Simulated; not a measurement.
Molecule: Au₃ (charge 0, doublet). The spin state was set by rule; other spins were not relaxed. 
Coordinates optimised at B3LYP-D3(BJ)/def2-TZVP:
SMILES: [Au]1[Au][Au]1
```xyz
3

Au     0.1339     0.0047    -1.6826
Au     1.2466     0.0010     0.7114
Au    -1.3805    -0.0058     0.9712
```
Charge 0, spin multiplicity 2.

Quantity: vertical electron affinity (to the triplet state of charge -1; a negative value means that the extra electron is unbound and the number depends on the basis; each state is the SCF solution reached for its spin; the UHF <S^2> is 2.10 for the triplet (pure: 2.00)), in eV. Correlated levels leave the core frozen unless marked. Open shells are spin-unrestricted. Spin-orbit coupling is left out. Frozen are the shells of the preceding noble gas and the d and f shells that filled before the atom's block. Past Kr the def2 sets carry scalar-relativistic core potentials. Anions need diffuse functions: def2-D sets add few. CBS marks a two-point X^-3 extrapolation of the correlation energy; Hartree-Fock from the larger set.

```
level                                program  vertical electron affinity (eV)
-----------------------------------  -------  -------------------------------
HF/def2-SVPD                         unnamed                             1.15
HF/def2-TZVPPD                       unnamed                             1.21
HF/def2-QZVPPD                       unnamed                             1.24
SVWN5/def2-TZVPD                     unnamed                             2.56
PBE/def2-TZVPD                       unnamed                             2.27
r2SCAN/def2-TZVPD                    unnamed                             2.39
B3LYP/def2-TZVPD                     unnamed                             2.21
PBE0/def2-TZVPD                      unnamed                             2.13
BHLYP/def2-TZVPD                     unnamed                             1.91
CAM-B3LYP/def2-TZVPD                 unnamed                             2.16
wB97M-V/def2-TZVPD                   unnamed                             1.91
wB97X-V/def2-TZVPD                   unnamed                             1.92
wB97X/def2-TZVPD                     unnamed                             1.91
B2PLYP/def2-TZVPD                    unnamed                             2.13
MP2/def2-SVPD                        unnamed                             2.07
RI-MP2/CBS(def2-TZVPPD,def2-QZVPPD)  unnamed                             2.30
SCS-MP2/def2-SVPD                    unnamed                             1.93
CCSD/def2-SVPD                       unnamed                             1.99
CCSD(T)/def2-SVPD                    unnamed                             2.04
```
